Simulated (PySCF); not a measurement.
Gas-phase reaction: AlO + H = AlOH

Computed with PySCF (xtb for GFN2) and rigid-rotor harmonic-oscillator thermochemistry at 1 bar. Table values come from the NASA 1993 polynomials. † marks an energy on the PBE0/def2-TZVP geometry and frequencies; other levels use their own. Open shells (unrestricted): AlO (multiplicity 2), H (multiplicity 2); the rest are closed-shell singlets. GFN2 has no spin-polarisation term. The table's entry may be an old estimate for AlO, AlOH (not checked at source).

GFN2-xTB gives ΔH°(298 K) = -436.6 kJ.

### Question
What does PBE/def2-TZVP† give, and where does the table lie?

### Answer
PBE/def2-TZVP†: -429.0 kJ. Table: -464.9 kJ.
